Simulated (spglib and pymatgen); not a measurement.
# Ca2Sb4Pd3 structure problem

```cif
data_Ca8Pd12Sb16
_chemical_formula_sum 'Ca8 Sb16 Pd12'
_space_group_name_H-M_alt 'I4/mmm'
_space_group_IT_number 139
_space_group_name_Hall '-I 4 2'
_cell_length_a 4.51526
_cell_length_b 4.51526
_cell_length_c 42.29697
_cell_angle_alpha 90.000
_cell_angle_beta 90.000
_cell_angle_gamma 90.000
loop_
_atom_site_label
_atom_site_type_symbol
_atom_site_symmetry_multiplicity
_atom_site_Wyckoff_symbol
_atom_site_fract_x
_atom_site_fract_y
_atom_site_fract_z
_atom_site_occupancy
Ca1 Ca 4 e 0.00000 0.00000 0.18750 1
Ca2 Ca 4 e 0.00000 0.00000 0.05550 1
Sb1 Sb 8 g 0.00000 0.50000 0.11820 1
Sb2 Sb 4 e 0.00000 0.00000 0.28440 1
Sb3 Sb 4 e 0.00000 0.00000 0.46280 1
Pd1 Pd 4 e 0.00000 0.00000 0.34610 1
Pd2 Pd 4 d 0.00000 0.50000 0.25000 1
Pd3 Pd 4 c 0.00000 0.50000 0.00000 1
```

### Question
List the strongest reflections for Cu Kα radiation (λ = 1.54184 Å).

### Answer
Simulated powder pattern, Cu Kα, λ = 1.54184 Å (kinematic, ideal powder, no thermal factors, no anomalous dispersion; the 30 strongest lines at most, above 1 %, up to 2θ = 90°):

```tsv
2θ (°)	I/Imax (%)	hkl
8.36	5.9	(004)
16.77	41	(008)
19.77	24	(101)
20.66	4.7	(103)
22.32	15	(105)
25.27	4.1	(0 0 12)
30.54	20	(1 0 11)
30.74	8.8	(116)
32.77	100	(118)
35.22	14	(1 1 10)
37.61	6.6	(1 0 15)
38.03	6.9	(1 1 12)
39.93	71	(200)
41.13	5.0	(1 1 14)
41.44	12	(1 0 17)
43.59	14	(208)
44.50	55	(1 1 16)
44.94	5.7	(211)
46.22	4.3	(215)
51.09	9.0	(2 1 11)
56.01	3.9	(2 1 15)
57.75	23	(220)
58.90	8.4	(2 1 17)
59.95	4.3	(1 1 24)
60.59	5.3	(228)
67.41	5.7	(2 0 24)
68.01	22	(318)
75.71	22	(3 1 16)
85.04	5.7	(2 0 32)
86.15	7.3	(400)
```

Structure: Materials Project mp-571215, relaxed with DFT. Analysis: spglib and pymatgen, 0.01 Å.
